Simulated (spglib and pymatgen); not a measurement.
Simulated powder pattern, Cu Kα, λ = 1.54184 Å (kinematic, ideal powder, no thermal factors, no anomalous dispersion; the 14 strongest lines at most, above 1 %, up to 2θ = 90°):

| 2θ (°) | I/Imax (%) |
|---|---|
| 12.99 | 34 |
| 25.62 | 24 |
| 28.82 | 100 |
| 36.94 | 98 |
| 39.69 | 21 |
| 45.16 | 84 |
| 47.84 | 37 |
| 54.46 | 16 |
| 59.71 | 22 |
| 61.66 | 31 |
| 74.84 | 14 |
| 77.91 | 19 |
| 83.38 | 13 |
| 85.33 | 13 |

Task: Which structure gives this pattern?
A) ZnPS3, C2/m (No. 12), a = 6.0108 Å, b = 10.4102 Å, c = 7.4926 Å, α = γ = 90.00°, β = 105.37°
B) Mg2ZnP2, P3m1 (No. 156), a = b = 4.0141 Å, c = 6.5439 Å, α = β = 90.00°, γ = 120.00°
C) ZnGeP2, I-42d (No. 122), a = b = 5.4425 Å, c = 10.7295 Å, α = β = γ = 90.00°
D) Ca(ZnP)2, P-3m1 (No. 164), a = b = 4.0154 Å, c = 6.8129 Å, α = β = 90.00°, γ = 120.00°

Result: D, Ca(ZnP)2, P-3m1 (No. 164), a = b = 4.0154 Å, c = 6.8129 Å, α = β = 90.00°, γ = 120.00°

Other candidates: ZnPS3, DFT-relaxed, Materials Project mp-3342; ZnGeP2, DFT-relaxed, Materials Project mp-4524; Mg2ZnP2, DFT-relaxed, Materials Project mp-1222129.

The structure is the DFT-relaxed one (GGA, GGA+U or r2SCAN) of Materials Project entry mp-9569. Analysis: spglib and pymatgen, 0.01 Å.
